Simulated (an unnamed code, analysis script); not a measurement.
# CrO2: anisotropy constants by hand

How hard a magnet is CrO2 at this level? Work out the anisotropy constant and what follows from it.

Main program and level: unnamed code; PBE with U = 3.5 eV on Cr d (ortho-atomic projectors), PAW set soft_1.

**1. The starting structure**

It takes space group P4_2/mnm (No. 136, tetragonal). Conventional cell: a = 4.421 Å, b = 4.421 Å, c = 2.917 Å, α = 90.00°, β = 90.00°, γ = 90.00°. Cr has 6 O at 1.88 to 1.92 Å nearest. Nearest to O lie 3 Cr at 1.88 to 1.92 Å. Farther neighbours and most contacts between anions are not listed.

The cell of this run holds 6 atoms, 2 of them with a starting moment; values «a cell» refer to the cell of the run in question.

**2. One of the runs**

Contents of input.yaml:

```yaml
crystal:
  lattice:
    - [4.421, 0.0, 0.0]
    - [0.0, 4.421, 0.0]
    - [0.0, 0.0, 2.917]
  atoms:
    - { symbol: Cr, position: [0.0, 0.0, 0.0], spin: 1.98, spin_axis: [0.0, 0.0, 1.0] }
    - { symbol: Cr, position: [0.5, 0.5, 0.5], spin: 1.98, spin_axis: [0.0, 0.0, 1.0] }
    - { symbol: O, position: [0.301, 0.301, 0.0] }
    - { symbol: O, position: [0.199, 0.801, 0.5] }
    - { symbol: O, position: [0.699, 0.699, 0.0] }
    - { symbol: O, position: [0.801, 0.199, 0.5] }
kpoints:
  mp_grid: { grid: [12, 12, 17] }
hamiltonian:
  xc: pbe
  hubbard:
    projectors: ortho-atomic
    sites: [{ species: Cr, l: d, u_eff: 3.5 }]
  noncollinear_xc: locally_collinear
  pseudopotentials: { kind: paw_fr, paw: { folder: soft_1 } }
scf:
  occupations: { method: fermi_dirac, width: 0.02 }
  max_iter: 120
  convergence: { dr2_threshold: 1.0e-08 }
basis:
  ecutwfc: 420.0
magnetization:
  noncollinear: true
  spin_orbit: true
output:
  hubbard: { sites: [{ species: Cr, l: d }] }
```

Run with:

```sh
> dft run input.yaml --threads 1 --pin off --max-ram 2048MiB --backend cpu --events-out ev --progress --plain --runs-dir out
```

Numbers of over 12 decimals in the logs are rounded to 6 here.

The program printed:

```text
Engine: dft, aarch64-unknown-linux-gnu
Pseudopotentials: kind: paw_fr
Pseudopotential: Cr, paw, valence charge 14, recommended cutoff 420 eV (normal), soft_1/Cr.paw
Pseudopotential: O, paw, valence charge 6, recommended cutoff 420 eV (normal), soft_1/O.paw
Functional definition: PBE
  parameter kappa = 0.804
  parameter beta = 0.066725
  exchange = pbe_x(kappa = kappa, mu = beta*pi^2/3)
[...]
Cr1 d_3D: site group D2h (mmm)
  Cr1 d_3D spinor Tr n = 4.3309  λ = 0.088 0.120 0.132 0.298 0.303 0.404 0.435 0.688 0.885 0.979  [z2 0.71 E1/2g(1.00) | xz 0.50 E1/2g(1.00) | x2-y2 1.00 E1/2g(1.00) | 2× xy 0.35 E1/2g(1.00) | xz 0.50 E1/2g(1.00) | xy 0.69 E1/2g(1.00) | x2-y2 1.00 E1/2g(1.00) | xz 0.50 E1/2g(1.00) | z2 0.69 E1/2g(1.00)]
  Tr n, λ and their labels are of the run-group-symmetrised matrices; stabiliser: 16 of 32 elements of G0×{1,Θ} (closed), max defect 2.2e-15 at τ = 2.0e-3
[key lines of the parts left out:]
SCF converged after 17 iterations
Magnetization: |M| = 3.9982 μB,  M = (-0.0000, +0.0000, +3.9982) μB
Free energy (F): -9021.236845 eV
Fermi energy:    10.336562 eV
```

Wall time 11 min (1 thread of Arm Neoverse V1, shared host); peak memory 1.8 GiB.

**3. The energies**

The runs differ in the direction of the moments alone; energies count from the first direction, for a cell with a net spin moment of 4.00 μB.

| moments | E on 9×9×13 (meV) | E on 12×12×17 (meV) |
| --- | --- | --- |
| [001] | 0.0 | 0 |
| [100] | 0.0458 | 0.0481 |
| [110] | 0.0458 | 0.0475 |
| 45 degrees from [001] | ? | ? |

Wanted: E on 12×12×17 for the direction «45 degrees from [001]».

**4. The model**

With one unique axis the lowest term is E = K₁ sin²θ, θ measured from the first direction. At 90° this gives K₁ = 0.0481 meV a cell, and at 45° E = K₁/2 = 0.0240 meV.

**5. In the units of magnets**

The cell holds 57.01 Å³, and 1 meV/Å³ is 160.2 MJ/m³, so K₁ = 0.0481/57.01 × 160.2 = 0.135 MJ/m³. One μB in 1 Å³ gives μ₀M = 11.654 T, so the spin moment makes μ₀M = 4.00/57.01 × 11.654 = 0.817 T. The field that turns the moments into the hard direction is B_A = 2K₁/M = 2 × 0.0481/(4.00 × 0.05788) = 0.416 T, and the hardness parameter is κ = √(μ₀K₁)/μ₀M = √(1.2566 × 0.135)/0.817 = 0.50.

**6. Summary of results**

```
K₁          : 0.0481 meV a cell
predicted   : 0.0240 meV
computed    : 0.0239 meV
K₁ a volume : 0.135 MJ/m³
```

What this shows: The model predicts 0.0240 meV, and the run gave 0.0239 meV. With a second term K₂ sin⁴θ the two angles give K₂ = 4 (E(90°)/2 − E(45°)) = 6.0e-4 meV. From the coarser mesh to the finer, E([100]) goes from 0.0458 to 0.0481 meV; over all meshes run it spans 0.039 to 0.048 meV. A permanent magnet needs κ > 1 at its working temperature; here κ = 0.50 without spin fluctuations and without the orbital moment. All of this holds for the ferromagnetic order; whether the real compound orders so is not tested. The state has partly filled levels, and there a U can create or enlarge moments. Energies are free energies at a smearing of 0.02 eV, and with partly filled levels differences shift, at times strongly, as the smearing goes to zero.

[Logs and program files are shortened in this print: banners, set-up blocks, solver, clock and traceback lines can be left out without a mark of their own.]

[Logs are printed without paths, hosts, clocks, repeated set-up lines and the standing remarks that a program may print on its own settings, such as how far it seeks lower states.]

[Hosts, paths, dates, database ids (printed as entryN), source tags and the programs' standing remarks are cut or masked in the printed files.]
